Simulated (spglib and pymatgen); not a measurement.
An unreduced description of a crystal follows.

```yaml
crystal:
  lattice:
    - [4.08570, 0.00000, 0.00000]
    - [2.04285, -8.04667, -34.93054]
    - [-2.04285, 8.04667, 0.00000]
  atoms:
    - { symbol: Bi, position: [0.82911, 0.29836, 0.97959] }
    - { symbol: Bi, position: [0.11571, 0.79836, 0.05279] }
    - { symbol: Bi, position: [0.11571, 0.69356, 0.94799] }
    - { symbol: Bi, position: [0.94021, 0.92696, 0.83039] }
    - { symbol: Bi, position: [0.58421, 0.87616, 0.06759] }
    - { symbol: Bi, position: [0.81161, 0.84906, 0.49529] }
    - { symbol: Bi, position: [0.00461, 0.06496, 0.09719] }
    - { symbol: Bi, position: [0.45661, 0.79836, 0.73459] }
    - { symbol: Bi, position: [0.58421, 0.61576, 0.80719] }
    - { symbol: Bi, position: [0.27911, 0.56816, 0.14939] }
    - { symbol: Bi, position: [0.36061, 0.11576, 0.85999] }
    - { symbol: Bi, position: [0.82911, 0.19356, 0.87479] }
    - { symbol: Bi, position: [0.13321, 0.14286, 0.43229] }
    - { symbol: Bi, position: [0.48821, 0.19356, 0.19299] }
    - { symbol: Bi, position: [0.66571, 0.06816, 0.42259] }
    - { symbol: Bi, position: [0.66571, 0.42376, 0.77819] }
    - { symbol: Bi, position: [0.48821, 0.29836, 0.29779] }
    - { symbol: Bi, position: [0.13321, 0.34906, 0.63849] }
    - { symbol: Bi, position: [0.45661, 0.69356, 0.62979] }
    - { symbol: Bi, position: [0.81161, 0.64286, 0.28909] }
    - { symbol: Bi, position: [0.36061, 0.37616, 0.12039] }
    - { symbol: Bi, position: [0.00461, 0.42696, 0.45919] }
    - { symbol: Bi, position: [0.27911, 0.92376, 0.50499] }
    - { symbol: Bi, position: [0.94021, 0.56496, 0.46839] }
    - { symbol: I, position: [0.34191, 0.01956, 0.72639] }
    - { symbol: I, position: [0.34191, 0.47236, 0.17919] }
    - { symbol: I, position: [0.15201, 0.24596, 0.57299] }
    - { symbol: I, position: [0.60291, 0.51956, 0.74839] }
    - { symbol: I, position: [0.79281, 0.74596, 0.35459] }
    - { symbol: I, position: [0.60291, 0.97236, 0.20119] }
    - { symbol: Ni, position: [0.40971, 0.61676, 0.45919] }
    - { symbol: Ni, position: [0.53511, 0.37516, 0.46839] }
    - { symbol: Ni, position: [0.98771, 0.84966, 0.84809] }
    - { symbol: Ni, position: [0.53511, 0.11676, 0.20999] }
    - { symbol: Ni, position: [0.95711, 0.34966, 0.28689] }
    - { symbol: Ni, position: [0.98771, 0.64226, 0.64069] }
    - { symbol: Ni, position: [0.40971, 0.87516, 0.71759] }
    - { symbol: Ni, position: [0.95711, 0.14226, 0.07949] }
```

Question: Determine the space group and list the independent atoms.

Answer: Orthorhombic, point group mmm, Pearson symbol oS76; the primitive cell holds 38 atoms. Sites, in one of the equivalent choices of origin:

Space group Cmcm (No. 63); a = 4.0857 Å, b = 16.0933 Å, c = 34.9305 Å, α = β = γ = 90.00°

| atom | site | symmetry | x | y | z |
|---|---|---|---|---|---|
| Ni | 8f | m.. | 0.0000 | 0.4847 | 0.1463 |
| Ni | 8f | m.. | 0.0000 | 0.0627 | 0.1208 |
| Bi | 8f | m.. | 0.0000 | 0.0158 | 0.1976 |
| Bi | 8f | m.. | 0.0000 | 0.6608 | 0.1469 |
| Bi | 8f | m.. | 0.0000 | 0.1118 | 0.6198 |
| Bi | 8f | m.. | 0.0000 | 0.5322 | 0.0690 |
| Bi | 8f | m.. | 0.0000 | 0.3567 | 0.1976 |
| Bi | 8f | m.. | 0.0000 | 0.1933 | 0.0722 |
| I | 8f | m.. | 0.0000 | 0.1305 | 0.5236 |
| I | 4c | m2m | 0.0000 | 0.6796 | 0.2500 |

Structure: Materials Project mp-541751, relaxed with DFT. Analysis: spglib and pymatgen, 0.01 Å.
